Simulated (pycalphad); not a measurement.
Freezing of Cu-Cr alloys with rising Cr

CALPHAD calculation (pycalphad, COST 507 light-alloy database (1999)), 1 atm. The database dates from 1999; later assessments differ in places, in temperatures and in the compounds included. Phase fractions are per mole of atoms.

Scheil-Gulliver runs (no diffusion in the solid, steps of 4 K) beside full equilibrium.

```tsv
alloy	liquidus (K)	Scheil, half solid (K)	Scheil, 80 % solid (K)	Scheil, invariant end (K)	liquid left at that end	equilibrium solidus (K)
Cu-3.05Cr (at.%)	1450	at the invariant end	at the invariant end	1348	0.99	1348
Cu-4.57Cr (at.%)	1531	at the invariant end	at the invariant end	1348	0.97	1348
Cu-6.1Cr (at.%)	1587	at the invariant end	at the invariant end	1348	0.96	1348
Cu-9.15Cr (at.%)	1659	at the invariant end	at the invariant end	1348	0.93	1348
Cu-12.2Cr (at.%)	1702	at the invariant end	at the invariant end	1348	0.89	1348
```
